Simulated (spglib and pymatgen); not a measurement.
Space group P4/mbm (No. 127); a = b = 7.4717 Å, c = 3.7694 Å, α = β = γ = 90.00°

```json
[
 {"atom": "Y", "site": "4h", "symmetry": "m.2m", "x": "0.1759", "y": "0.3241", "z": "0.5000"},
 {"atom": "Cd", "site": "2a", "symmetry": "4/m..", "x": "0.0000", "y": "0.0000", "z": "0.0000"},
 {"atom": "Cu", "site": "4g", "symmetry": "m.2m", "x": "0.3814", "y": "0.1186", "z": "0.0000"}
]
```

The cell is strained by -3 % along [111]; perpendicular directions and fractional coordinates are kept.

Which space group has the crystal after this change?

Monoclinic, point group 2/m (order 4, from 16), Pearson symbol mS20. Sites in one of the equivalent settings:

Space group C2/m (No. 12); a = 10.2859 Å, b = 10.5666 Å, c = 3.7568 Å, α = γ = 90.00°, β = 91.10°

```
atom  site  symmetry       x       y       z
----  ----  --------  ------  ------  ------
Y       4i         m  0.3241  0.5000  0.5000
Y       4h         2  0.5000  0.1759  0.5000
Cd      4e        -1  0.2500  0.2500  0.0000
Cu      4i         m  0.3814  0.0000  0.0000
Cu      4g         2  0.0000  0.1186  0.0000
```

The structure is the DFT-relaxed one (GGA, GGA+U or r2SCAN) of Materials Project entry mp-1205864. Worked out with spglib and pymatgen to 0.01 Å.
